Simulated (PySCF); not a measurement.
Gas-phase reaction: 2 CH₃SH + 2 C₂H₄ ⇌ S₂ + 2 C₃H₈

Method: PySCF energies plus ideal-gas RRHO corrections (1 bar). † marks an energy on the PBE0/def2-TZVP geometry and frequencies; other levels use their own. MP2 and CCSD(T) freeze the core. Open shells (unrestricted): S₂ (multiplicity 3); the rest are closed-shell singlets. MP2 isn't extrapolated to the basis-set limit; its ΔH°(298 K) is -193.9 kJ in def2-SVP and -159.3 kJ in def2-TZVPP. CCSD(T) isn't extrapolated to the basis-set limit; its ΔH°(298 K) is -170.0 kJ in def2-SVP and -142.9 kJ in def2-TZVPP. The harmonic model lacks anharmonicity and excited electronic states, which grow with temperature; levels with a mode under 35 cm⁻¹ are left out. Internal rotation in CH₃SH, C₃H₈ is treated as a harmonic vibration of one conformer, which makes the entropy rough.

ΔH° and ΔS° at 298 K: CCSD(T)/def2-SVP† -170 kJ, -179 J/K; M06-2X/def2-TZVP† -153 kJ, -179 J/K; MP2/def2-TZVPP† -159 kJ, -179 J/K; PBE/def2-TZVP† -164 kJ, -179 J/K; PBE0/def2-TZVP -176 kJ, -179 J/K; LDA/def2-TZVP† -199 kJ, -179 J/K.

**Question.** With the heat capacities included, give log10 K (1 bar) at 500, 1000, 1400, 1600, 2500 K from CCSD(T)/def2-SVP†, M06-2X/def2-TZVP†, MP2/def2-TZVPP†, PBE/def2-TZVP†, PBE0/def2-TZVP, LDA/def2-TZVP†.

**Answer.** 
```json
[
 {"T (K)": "500", "CCSD(T)/def2-SVP†": "8.3", "M06-2X/def2-TZVP†": "6.5", "MP2/def2-TZVPP†": "7.2", "PBE/def2-TZVP†": "7.7", "PBE0/def2-TZVP": "8.9", "LDA/def2-TZVP†": "11.4"},
 {"T (K)": "1000", "CCSD(T)/def2-SVP†": "-0.6", "M06-2X/def2-TZVP†": "-1.6", "MP2/def2-TZVPP†": "-1.2", "PBE/def2-TZVP†": "-1.0", "PBE0/def2-TZVP": "-0.3", "LDA/def2-TZVP†": "0.9"},
 {"T (K)": "1400", "CCSD(T)/def2-SVP†": "-3.1", "M06-2X/def2-TZVP†": "-3.8", "MP2/def2-TZVPP†": "-3.5", "PBE/def2-TZVP†": "-3.4", "PBE0/def2-TZVP": "-2.9", "LDA/def2-TZVP†": "-2.1"},
 {"T (K)": "1600", "CCSD(T)/def2-SVP†": "-3.9", "M06-2X/def2-TZVP†": "-4.5", "MP2/def2-TZVPP†": "-4.3", "PBE/def2-TZVP†": "-4.1", "PBE0/def2-TZVP": "-3.7", "LDA/def2-TZVP†": "-3.0"},
 {"T (K)": "2500", "CCSD(T)/def2-SVP†": "-5.7", "M06-2X/def2-TZVP†": "-6.1", "MP2/def2-TZVPP†": "-5.9", "PBE/def2-TZVP†": "-5.8", "PBE0/def2-TZVP": "-5.6", "LDA/def2-TZVP†": "-5.1"}
]
```
